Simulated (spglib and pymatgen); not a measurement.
# PdSO₄ structure problem

The cell below is in an arbitrary setting: basis, origin, orientation and order of atoms are not standard.

```
PdSO4
1.0
    2.22178    -4.47653     8.15030
   -4.33879    -1.59666    -1.01563
    2.33268    -6.42680     3.83867
O Pd S
8 2 2
Cartesian
  2.09785 -10.06914  10.18554
  0.59119  -6.76940   6.32945
  1.45339  -8.60999   7.69091
 -1.45189  -5.19910   4.87082
 -1.91848  -2.32929   0.58123
 -2.49108  -5.34520   1.59981
 -1.62888  -7.18579   2.96127
 -0.91376  -8.36257   7.25548
  2.76144  -8.41753   9.22833
 -0.51885  -6.97759   4.64536
  0.83383 -10.79543   9.93305
  0.35025  -7.63629   7.50797
```

Problem. Find the space group, the conventional cell and the occupied Wyckoff positions.

Solution. Monoclinic, point group 2/m, Pearson symbol mS24; the primitive cell holds 12 atoms. Sites, in one of the equivalent choices of origin:

Space group C2/c (No. 15); a = 7.670 Å, b = 5.549 Å, c = 7.841 Å, α = γ = 90.00°, β = 97.18°

| atom | site | symmetry | x | y | z |
|---|---|---|---|---|---|
| Pd | 4c | -1 | 0.2500 | 0.2500 | 0.0000 |
| S | 4e | 2 | 0.0000 | 0.0767 | 0.2500 |
| O | 8f | 1 | 0.3384 | 0.4294 | 0.2181 |
| O | 8f | 1 | 0.0176 | 0.2277 | 0.0971 |

Structure: Materials Project mp-28952, relaxed with DFT. Worked out with spglib and pymatgen to 0.01 Å.
